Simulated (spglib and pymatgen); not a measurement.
## Tm$_{6}$FeBi$_{2}$ in P-62m

```cif
data_Bi2FeTm6
_chemical_formula_sum 'Tm6 Fe1 Bi2'
_space_group_name_H-M_alt 'P-62m'
_space_group_IT_number 189
_space_group_name_Hall 'P -6 -2'
_cell_length_a 8.19286
_cell_length_b 8.19286
_cell_length_c 4.15361
_cell_angle_alpha 90.000
_cell_angle_beta 90.000
_cell_angle_gamma 120.000
loop_
_atom_site_label
_atom_site_type_symbol
_atom_site_symmetry_multiplicity
_atom_site_Wyckoff_symbol
_atom_site_fract_x
_atom_site_fract_y
_atom_site_fract_z
_atom_site_occupancy
Tm1 Tm 3 g 0.76654 0.76654 0.50000 1
Tm2 Tm 3 f 0.00000 0.61026 0.00000 1
Fe1 Fe 1 a 0.00000 0.00000 0.00000 1
Bi1 Bi 2 d 0.33333 0.66667 0.50000 1
```

What layers does a cut along (001) meet, and what is the surface unit cell?

Surface mesh 8.193 Å × 8.193 Å, angle 120.0°, area 58.13 Å². The stacking repeats (up to a lateral shift) every 4.154 Å. Layers (atoms within 0.1 Å grouped), per mesh:

| layer | height (Å) | atoms | gap to next (Å) |
|---|---|---|---|
| 1 | 0.00 | Bi2 Tm3 | 2.08 |
| 2 | 2.08 | Fe Tm3 | 2.08 |

The structure is the DFT-relaxed one (GGA, GGA+U or r2SCAN) of Materials Project entry mp-1206935. Worked out with spglib and pymatgen to 0.01 Å.
